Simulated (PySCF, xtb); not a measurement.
Si(Cl)2(Br)(Me) (CH3BrCl2Si), SMILES C[Si](Cl)(Cl)Br.

Harmonic wavenumbers (cm⁻¹) from GFN2-xTB run with xtb 6.7.1 at its own minimum, in rising order: 104, 110, 116, 162, 168, 176, 358, 482, 514, 756, 838, 841, 1380, 1461, 1461, 3034, 3037, 3041.

Q: What does PBE-D3(BJ)/def2-SVP run with PySCF 2.14.0 give at its own minimum? (Estimate from the structure and the level; the computed values follow.)

A: 127, 135, 162, 184, 197, 204, 376, 521, 571, 733, 784, 788, 1218, 1370, 1371, 2985, 3095, 3098. Paired by order, the mean absolute difference is 51 cm⁻¹ and the zero-point energies are 25.8 and 25.6 kcal/mol.
